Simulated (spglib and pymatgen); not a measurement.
This cell was written in a non-standard basis with a shifted origin.

```
Zr2ZnAg2F14
1.0
    3.58376    -4.28374    -0.53148
    6.00102    -5.48955    10.03837
   -2.51101    -3.00261     8.57991
Ag F Zn Zr
2 14 1 2
Direct
  0.61074   0.82722   0.32824
  0.61074   0.44222   0.94444
  0.19834   0.95502   0.94004
  0.02314   0.31442   0.33264
  0.02314   0.54262   0.35244
  0.19834   0.72682   0.92024
  0.61074   0.46972   0.44594
  0.61074   0.22962   0.26484
  0.97474   0.13092   0.01474
  0.61074   0.79972   0.82674
  0.61074   0.13472   0.63634
  0.61074   0.03982   0.00784
  0.61074   0.63472   0.63634
  0.97474   0.77452   0.62194
  0.24674   0.13852   0.25794
  0.24674   0.49492   0.65074
  0.61074   0.63472   0.13634
  0.61074   0.25042   0.71884
  0.61074   0.01902   0.55384
```

Find the space group, the conventional cell and the occupied Wyckoff positions.

Monoclinic, point group 2/m, Pearson symbol mS38; the primitive cell holds 19 atoms. Sites, in one of the equivalent choices of origin:

Space group C2/m (No. 12); a = 8.9870 Å, b = 6.7185 Å, c = 9.4306 Å, α = γ = 90.00°, β = 90.94°

```json
[
 {"atom": "Zr", "site": "4i", "symmetry": "m", "x": "0.1157", "y": "0.0000", "z": "0.1982"},
 {"atom": "Zn", "site": "2b", "symmetry": "2/m", "x": "0.0000", "y": "0.5000", "z": "0.0000"},
 {"atom": "Ag", "site": "4i", "symmetry": "m", "x": "0.3075", "y": "0.0000", "z": "0.6156"},
 {"atom": "F", "site": "2a", "symmetry": "2/m", "x": "0.0000", "y": "0.0000", "z": "0.0000"},
 {"atom": "F", "site": "8j", "symmetry": "1", "x": "0.1141", "y": "0.2938", "z": "0.1240"},
 {"atom": "F", "site": "4i", "symmetry": "m", "x": "0.3350", "y": "0.0000", "z": "0.1446"},
 {"atom": "F", "site": "4i", "symmetry": "m", "x": "0.0949", "y": "0.0000", "z": "0.7234"},
 {"atom": "F", "site": "8j", "symmetry": "1", "x": "0.1782", "y": "0.1820", "z": "0.3746"},
 {"atom": "F", "site": "2d", "symmetry": "2/m", "x": "0.0000", "y": "0.5000", "z": "0.5000"}
]
```

Structure: Materials Project mp-977584, relaxed with DFT. Analysis: spglib and pymatgen, 0.01 Å.
